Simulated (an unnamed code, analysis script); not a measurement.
## Linear W chain, spacing 3.025 Å: anisotropy, cost against accuracy: cost of one run

unnamed code; unnamed-code DFT on spinors with self-consistent spin-orbit coupling, moments typed along an axis; LDA, PAW set soft_1; PAW set soft_1. The cell holds 1 atom.

Input file input.yaml:

```yaml
crystal:
  lattice:
    - [12.0, 0.0, 0.0]
    - [0.0, 12.0, 0.0]
    - [0.0, 0.0, 3.025]
  atoms:
    - { symbol: W, position: [0.5, 0.5, 0.0], spin: 2.96, spin_axis: [0.0, 0.0, 1.0] }
kpoints:
  mp_grid: { grid: [1, 1, 24] }
hamiltonian:
  xc: lda
  pseudopotentials: { kind: paw_fr, paw: { folder: soft_1 }, xc_functional: pbe }
scf:
  occupations: { method: fermi_dirac, width: 0.1 }
  max_iter: 120
  convergence: { dr2_threshold: 1.0e-08 }
  lower_state_search: "off"
basis:
  ecutwfc: 420.0
magnetization:
  noncollinear: true
  spin_orbit: true
output:
  hubbard: { sites: [{ species: W, l: d }] }
```

Started as:

```bash
$ dft run input.yaml --threads 2 --pin off --max-ram 4096MiB --backend cpu --events-out ev --progress --plain --runs-dir out
```

For reference, a run of the same kind (1 atom, 18 k-points, 22 bands, 8,475 plane waves and two-component spinors; 18 SCF cycles) took 45 s and 1 GiB on the same hardware.

What time and memory should one allow on 2 threads of Arm Neoverse V2, shared host?

A cutoff of 420 eV is a sphere of radius 10.5 Å⁻¹, so a cell of 436 Å³ holds about V·G³/6π² = 8,513 plane waves. Symmetry cuts the 1×1×24 mesh from 24 to 13 points. The run has 13 k-points, 22 bands, 8,475 plane waves and two-component spinors. Taking the work of a cycle as k-points × spins × bands × plane waves, that is 0.72 times the reference, or 32 s at the reference's 18 cycles. The run needed 25 SCF cycles, which makes it about 45 s. One copy of the wavefunctions takes 0.072 GiB at 16 bytes a coefficient, against 0.1 GiB in the reference; grids, projectors and work arrays come on top. Measured: about 38 s, with a peak of 0.95 GiB. The estimate holds within 25 %.

[Logs and program files are shortened in this print: banners, set-up blocks, solver, clock and traceback lines can be left out without a mark of their own.]

[Logs are printed without paths, hosts, clocks, repeated set-up lines and the standing remarks that a program may print on its own settings, such as how far it seeks lower states.]

[Hosts, paths, dates, database ids (printed as entryN), source tags and the programs' standing remarks are cut or masked in the printed files.]
